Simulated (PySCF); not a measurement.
Gas-phase reaction: 2 CH3CCl3 + 3 C4H8 (isobutene) ⇌ 6 CHCl + 2 CH3C(CH3)2CH3

Energies from PySCF (xtb for GFN2), thermal terms from the rigid-rotor harmonic-oscillator model, ideal gas at 1 bar. † marks an energy on the PBE0/def2-TZVP geometry and frequencies; other levels use their own. All species are closed-shell singlets.

HF/def2-TZVP† gives ΔH°(298 K) = 1720 kJ.

**Question.** What do ωB97X-V/def2-TZVP†, PBE/def2-SVP, GFN2-xTB give?

**Answer.** ωB97X-V/def2-TZVP†: 1937 kJ; PBE/def2-SVP: 2054 kJ; GFN2-xTB: 1903 kJ. For scale, ΔH°(298 K) is 1720 kJ at this level, 1914 kJ at ωB97M-V/def2-TZVP†, and runs from 1720 to 2195 kJ over the 18 levels computed.
